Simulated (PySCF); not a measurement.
Gas-phase reaction: 2 SnCl2 + 6 O = Sn2O2 + 4 ClO

Method: PySCF energies plus ideal-gas RRHO corrections (1 bar). † marks an energy on the PBE0/def2-TZVP geometry and frequencies; other levels use their own. Open shells (unrestricted): O (multiplicity 3), ClO (multiplicity 2); the rest are closed-shell singlets. Spin-orbit splitting is ignored; it lowers the true energy and changes the entropy of O, ClO. Sn: scalar-relativistic def2 core potential, no spin-orbit coupling. Sn2O2: computed as isolated molecules; such fragments, hydroxides, amides, oligomers or adducts are transient or little studied in the gas.

ωB97X-V/def2-TZVP† gives ΔH°(298 K) = -930 kJ.

What do PBE/def2-SVP, LDA/def2-TZVP†, r2SCAN/def2-TZVP† give?

PBE/def2-SVP: -1079 kJ; LDA/def2-TZVP†: -1612 kJ; r2SCAN/def2-TZVP†: -976 kJ. For scale, ΔH°(298 K) is -930 kJ at this level, -915 kJ at ωB97M-V/def2-TZVP†, and runs from -2657 to -755 kJ over the 13 levels computed.
